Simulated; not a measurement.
# Moving the knobs of a GW run on As (buckled honeycomb monolayer)

Aim: change settings of a G0W0 run on As (buckled honeycomb monolayer) and see what moves.

Main program and level: unnamed code; G0W0 on PBEsol, plane waves, PAW; PAW set soft_1.

**1. The starting structure**

The cell holds 2 atoms: 2 As. Its edges and angles: a = 3.544 Å, b = 3.544 Å, c = 26.000 Å, α = 90.0°, β = 90.0°, γ = 120.0°. Vacuum lies along c.

As a file:

```cif
data_structure
_symmetry_space_group_name_H-M 'P 1'
_symmetry_Int_Tables_number 1
_cell_length_a 3.5443
_cell_length_b 3.5443
_cell_length_c 26.0000
_cell_angle_alpha 90.000
_cell_angle_beta 90.000
_cell_angle_gamma 120.000
_cell_volume 282.86
loop_
_atom_site_label
_atom_site_type_symbol
_atom_site_fract_x
_atom_site_fract_y
_atom_site_fract_z
_atom_site_occupancy
As1 As 0.33333 0.66667 0.47329 1
As2 As 0.66667 0.33333 0.52671 1
```

The structure was relaxed with PBEsol. The runs that relaxed it are not among those shown. The Coulomb interaction is cut off across the vacuum.

**2. The base run: 6×6×1 mesh, 254 empty bands, screening to 54 eV, PAW set soft_1 files**

G0W0 replaces the xc potential by the self-energy, built once from these orbitals. Only a window of levels is corrected, while the sums run over the empty bands that the input names. This step takes PAW set soft_1 files.

The input, input.yaml:

```yaml
crystal:
  lattice:
    - [3.5443329079, 0.0, 0.0]
    - [-1.7721664539, 3.0694823377, 0.0]
    - [0.0, 0.0, 26.0]
  atoms:
    - { symbol: As, position: [0.3333333333, 0.6666666667, 0.4732851741] }
    - { symbol: As, position: [0.6666666667, 0.3333333333, 0.5267148259] }
  periodic: [true, true, false]
kpoints:
  mp_grid: { grid: [6, 6, 1] }
hamiltonian:
  xc: pbesol
  pseudopotentials: { kind: paw, paw: { folder: soft_1 }, xc_functional: pbe }
scf:
  occupations: { method: fixed }
gw:
  n_empty_bands: 254
  ecut_chi: 54.0
  qp_bands: [v2, c2]
  qp_kpoints: band_edges
  screening: { model: contour_deformation }
```

Launch:

```
dft run input.yaml --threads 4 --pin off --max-ram 17510MiB --backend cpu --events-out ev --progress --plain --runs-dir out
```

Numbers of over 12 decimals in the logs are rounded to 6 here.

Log:

```text
Engine: dft, aarch64-unknown-linux-gnu
Pseudopotentials: kind: paw
Pseudopotential: As, paw, valence charge 15, recommended cutoff 420 eV (normal), soft_1/As.paw
Functional definition: PBEsol
  exchange = pbesol_x
  correlation = pbesol_c
Crystal: 2 atoms, lattice volume = 282.861 Å³
Basis set: ecut = 420 eV, 5469 PW (Γ)
Bands: 19, of which v1, the nominal top of the filled ones, is band 15 counted from 1 (14 counted from 0)
Symmetry: 12 space group operations
Space group: P-3m1 (ITA 164), of the structure as read, at distance tolerance 6.6e-5 Å
k-points: 7 of 36
Non-local potential: As, projectors of the file, l = 0: 2, l = 1: 2, l = 2: 3, l = 3: 1
PAW form: soft (Blöchl's): semilocal exchange-correlation on the pseudo side does not see the compensation charge
PAW frozen core: As, regenerated for the run's functional, and the local potential with it (the file was generated under x = pbe(κ = 0.804, μ = 0.219515), c = pbe(β = 0.066725))
PAW one-centre angular grid: As, 590 points (default); XC on 64 Gauss nodes
Initial density: superposition of atomic densities (neutral atoms: chi_scale 0, normalization atom)
Initial wavefunctions: pseudopotential atomic-orbital guess
Functional: x = pbesol(κ = 0.804, μ = 0.123457), c = pbesol(β = 0.046)
iter 1 solved again at ethr=1.00e-3 eV; its pass at ethr=3.10e-3 eV (dr2=3.01e-1 eV) is discarded
SCF iter   1: F=—  HF=-9625.903227 eV  |F-HF|=—  |Δ(HF+E_count)|=         —  Δρ=1.14e-2  dr2=3.04e-1  ethr=1.00e-3  ⟨swp⟩=1.9  Hψ=844  notcnv=0  defer=11
preconditioner: auto → none  [insulator: Δε(μ)=1.640 eV  Ē_g=9.771 eV  n_scr=14 (ndim 8)  ℏωp=7.0 eV  f_vac=0.782  ε∞_Penn≈1.5]
SCF iter   2: F=—  HF=-9625.841181 eV  |F-HF|=—  |Δ(HF+E_count)|=   6.20e-2  Δρ=5.25e-3  dr2=4.86e-2  ethr=1.00e-3  ⟨swp⟩=2.9  Hψ=185  notcnv=0  defer=12
SCF iter   3: F=—  HF=-9625.834268 eV  |F-HF|=—  |Δ(HF+E_count)|=   6.91e-3  Δρ=9.80e-4  dr2=2.95e-3  ethr=1.62e-4  ⟨swp⟩=3.9  Hψ=298  notcnv=0  defer=12
SCF iter   4: F=—  HF=-9625.833359 eV  |F-HF|=—  |Δ(HF+E_count)|=   9.09e-4  Δρ=3.18e-4  dr2=7.70e-5  ethr=9.83e-6  ⟨swp⟩=4.9  Hψ=310  notcnv=0  defer=12
SCF iter   5: F=—  HF=-9625.833385 eV  |F-HF|=—  |Δ(HF+E_count)|=   2.56e-5  Δρ=3.65e-5  dr2=1.19e-6  ethr=2.57e-7  ⟨swp⟩=2.4  Hψ=201  notcnv=0  defer=11
SCF iter   6: F=—  HF=-9625.833385 eV  |F-HF|=—  |Δ(HF+E_count)|=   3.83e-8  Δρ=3.82e-6  dr2=4.22e-8  ethr=3.33e-10  ⟨swp⟩=14.1  Hψ=865  notcnv=0
SCF iter   7: F=-9625.833385 eV  HF=-9625.833385 eV  |F-HF|=6.84e-10  |Δ(HF+E_count)|=   7.81e-8  Δρ=9.99e-7  dr2=2.19e-9  ethr=1.41e-10  ⟨swp⟩=3.4  Hψ=393  notcnv=0
SCF 1 converged in 7 iterations: F = -9625.833385 eV  dr2 = 2.19e-9
[...]
NSCF: frozen V_eff on 7 k-points
G₀W₀ screening: q 1/7
[... further progress lines ...]
SCF converged after 7 iterations
Free energy (F): -9625.833385 eV
Harris-Foulkes:  -9625.833385 eV  (|F-HF|=6.84e-10)
Internal energy: -9625.833385 eV  (E = F + TS)
E sigma→0 (E₀):  -9625.833385 eV
Fermi energy:    -5.283550 eV
--- Per-component energies (eV) ---
  E_band       = -916.303924
  E_kinetic    = 193.264691
  E_local      = -45424.052783  (includes V_loc(G=0)·N_el)
  E_nonlocal   = -783.327061
  E_hartree    = 22735.109914
  E_xc         = -138.845402
  E_vxc        = -145.832873  (∫ρ·V_xc dr)
  E_paw        = -3942.233474  (= ΣΔE_a)
  E_vpaw       = -226.580431  (= ΣTr[D̂ρ^β])
  E_aug_tail   = -0.000015  (compensation charges beyond the density's cutoff)
  E_ewald      = 17732.317884
  E_core_change = 1.932860  (= ΣΔE_core)
  E_smearing   = -0.000000  (= −TS)
  E_closure    = -0.000000  (closes the sum)
  Σ components = -9625.833385   (vs F -9625.833385, Δ=0.00e0)
--- Band table (eV; the first three rows and the last of 7) ---
  k-point 0: bands = [... 11 lower, -12.6499, -6.0557, -5.2836, -5.2836, -3.2011, -1.7436, -1.7436, -0.4671]
  k-point 1: bands = [... 11 lower, -12.5986, -7.6504, -5.9980, -5.8832, -3.0511, -1.0813, -1.0812, 0.0240]
  k-point 2: bands = [... 11 lower, -13.2921, -9.1973, -6.9285, -6.1754, -3.8039, -1.5289, -0.6990, 1.0814]
  k-point 6: bands = [... 11 lower, -15.4069, -9.9706, -7.4492, -7.4492, -3.5032, -0.7321, -0.7321, 2.7656]
--- G₀W₀: contour deformation, 6 samples at zero and on the imaginary axis and 2 off it, 36 q-points, 254 empty bands' worth ---
  eigenvalues of the whole cell's RPA ε∞ on this k-mesh (on a slab, of 1 + 4πα/V) = 1.1441, 4.0137, 4.0137; static W/v taken at q = 0 is 0.477468
  bands read: the sum over 269 bands ends inside a degenerate multiplet in 1 slot, whose members it reads at an even weight; the widest, k=0: bands 269 to 270 (counted from 1) at 1/2 each
  gw.qp_kpoints: band_edges: 7 of 7 stored k-points solved, in 1 pass; an edge of the gap read off the rows below is read off those points alone
    ik  band        ε_KS         Σx   Σc(E_QP)       V_xc       Z   E_QP_lin       E_QP  E_QP is
     0    14     -5.2836   -16.4577     1.0428   -15.2180  0.7355    -5.4815    -5.4805  root
     0    15     -5.2836   -16.4577     1.0428   -15.2180  0.7355    -5.4815    -5.4805  root
     0    16     -3.2011    -9.8956    -3.4476   -14.1910  0.7481    -2.3290    -2.3532  root
     0    17     -1.7436    -9.7799    -3.8360   -14.3917  0.7030    -0.9519    -0.9678  root
     1    14     -5.9980   -16.2700     1.2560   -14.7710  0.7290    -6.2427    -6.2410  root
     1    15     -5.8832   -14.0999     1.4937   -12.1198  0.7179    -6.3779    -6.3695  root
     1    16     -3.0511    -9.2108    -3.3610   -13.2882  0.7360    -2.3163    -2.3347  root
     1    17     -1.0813    -9.0193    -3.8422   -13.6021  0.7136    -0.3254    -0.3408  root
[...]
6    14     -7.4492   -15.8656     2.0778   -13.4089  0.6917    -7.8364    -7.8280  root
     6    15     -7.4492   -15.8656     2.0778   -13.4089  0.6917    -7.8364    -7.8280  root
     6    16     -3.5032    -7.5574    -3.1626   -11.2726  0.7381    -2.9414    -2.9507  root
     6    17     -0.7321    -7.6822    -4.0074   -12.3188  0.7085    -0.0976    -0.1028  root
```

Elapsed: 45 s, on 4 threads of Arm Neoverse V1, shared host; peak memory 1.3 GiB; 2.9 min of CPU time.

Numbers from this step:

- bands summed: 269
- plane waves in the screening matrix: 259
- q-points in the mesh: 36
- G0W0 gap on the mesh: 2.247 eV
- k of the valence top: 0, 0, 0
- k of the conduction bottom: 0, 0.3333, 0
- starting gap on the mesh: 1.480 eV
- Z at the valence top: 0.7355
- Z at the conduction bottom: 0.7444
- least direct G0W0 gap on the computed points: 3.127 eV

The gap on the mesh goes from 1.48 eV to 2.25 eV, a correction of +0.77 eV. Between the two edge states, bare exchange in place of the xc potential would open the gap by 4.84 eV, and correlation takes back 4.08 eV.

**3. Variant: frequency model**

Changes to input.yaml since step 2:

```diff
@@ -21,2 +21,2 @@
   qp_kpoints: band_edges
-  screening: { model: contour_deformation }
+  screening: { model: godby_needs }
```

Log:

```text
[...]
Crystal: 2 atoms, lattice volume = 282.861 Å³
Basis set: ecut = 420 eV, 5469 PW (Γ)
Bands: 19, of which v1, the nominal top of the filled ones, is band 15 counted from 1 (14 counted from 0)
[... 1 set-up line left out ...]
[...]
k-points: 7 of 36
[...]
SCF iter   7: F=-9625.833385 eV  HF=-9625.833385 eV  |F-HF|=6.84e-10  |Δ(HF+E_count)|=   7.81e-8  Δρ=9.99e-7  dr2=2.19e-9  ethr=1.41e-10  ⟨swp⟩=3.4  Hψ=393  notcnv=0
SCF 1 converged in 7 iterations: F = -9625.833385 eV  dr2 = 2.19e-9
[...]
NSCF: frozen V_eff on 7 k-points
G₀W₀ screening: q 1/7
[... further progress lines ...]
SCF converged after 7 iterations
Free energy (F): -9625.833385 eV
[...]
Internal energy: -9625.833385 eV  (E = F + TS)
E sigma→0 (E₀):  -9625.833385 eV
Fermi energy:    -5.283550 eV
[...]
--- Band table (eV; the first three rows and the last of 7) ---
  k-point 0: bands = [... 11 lower, -12.6499, -6.0557, -5.2836, -5.2836, -3.2011, -1.7436, -1.7436, -0.4671]
  k-point 1: bands = [... 11 lower, -12.5986, -7.6504, -5.9980, -5.8832, -3.0511, -1.0813, -1.0812, 0.0240]
  k-point 2: bands = [... 11 lower, -13.2921, -9.1973, -6.9285, -6.1754, -3.8039, -1.5289, -0.6990, 1.0814]
  k-point 6: bands = [... 11 lower, -15.4069, -9.9706, -7.4492, -7.4492, -3.5032, -0.7321, -0.7321, 2.7656]
--- G₀W₀: ω_p = 36.4313 eV, 36 q-points, 254 empty bands' worth ---
[...]
GN-PPA: 1171336/2356165 pairs with Re ω̃² < 0 across q-mesh
[...]
0    14     -5.2836   -16.4577     1.0086   -15.2180  0.7735    -5.5152    -5.5147  root
     0    15     -5.2836   -16.4577     1.0086   -15.2180  0.7735    -5.5152    -5.5147  root
     0    16     -3.2011    -9.8956    -3.4331   -14.1910  0.7853    -2.3310    -2.3387  root
     0    17     -1.7436    -9.7799    -3.7659   -14.3917  0.7629    -0.8877    -0.8977  root
     1    14     -5.9980   -16.2700     1.2069   -14.7710  0.7703    -6.2909    -6.2901  root
     1    15     -5.8832   -14.0999     1.3876   -12.1198  0.7697    -6.4797    -6.4757  root
     1    16     -3.0511    -9.2108    -3.3491   -13.2882  0.7767    -2.3164    -2.3228  root
     1    17     -1.0813    -9.0193    -3.7608   -13.6021  0.7717    -0.2484    -0.2593  root
[...]
6    14     -7.4492   -15.8656     1.9473   -13.4089  0.7574    -7.9618    -7.9585  root
     6    15     -7.4492   -15.8656     1.9473   -13.4089  0.7574    -7.9618    -7.9585  root
     6    16     -3.5032    -7.5574    -3.1898   -11.2726  0.7778    -2.9744    -2.9778  root
     6    17     -0.7321    -7.6822    -3.9363   -12.3188  0.7671    -0.0285    -0.0318  root
```

It took 51 s on 4 threads; peak memory 1.3 GiB.

The G0W0 gap on the mesh is 2.257 eV.

Against the base:

| setting | base | variant |
| --- | --- | --- |
| frequency model | contour deformation | plasmon pole |

| quantity | variant | base |
| --- | --- | --- |
| starting gap on the mesh | 1.480 | 1.480 |
| G0W0 gap on the mesh | 2.257 | 2.247 |
| least direct G0W0 gap on the computed points | 3.176 | 3.127 |
| Z at the valence top | 0.773 | 0.736 |
| Z at the conduction bottom | 0.782 | 0.744 |

**4. Summary of results**

* base: 2.25 eV, 45 s
* frequency model: 2.26 eV, 51 s

Frequency model: the gap moves by +0.01 eV. All runs here use a coarse mesh and modest cutoffs; they test settings and are not final values. The mesh in the plane is coarse for a sheet; gap and any exciton binding can still move on denser ones. The many-body steps are scalar-relativistic: spin-orbit coupling is not in them.

[Paths, hosts, dates, memory and timing lines, banners, echoed tables and standing remarks are left out of the program output.]

[Logs are printed without paths, hosts, clocks, repeated set-up lines and the standing remarks that a program may print on its own settings, such as how far it seeks lower states.]

[Runs of the session that timed out or met a known fault of the program may be left out.]

[Cells called generated may have been cut or substituted from an entry of the Crystallography Open Database or the Materials Project.]

[Hosts, paths, dates, database ids (printed as entryN), source tags and the programs' standing remarks are cut or masked in the printed files.]
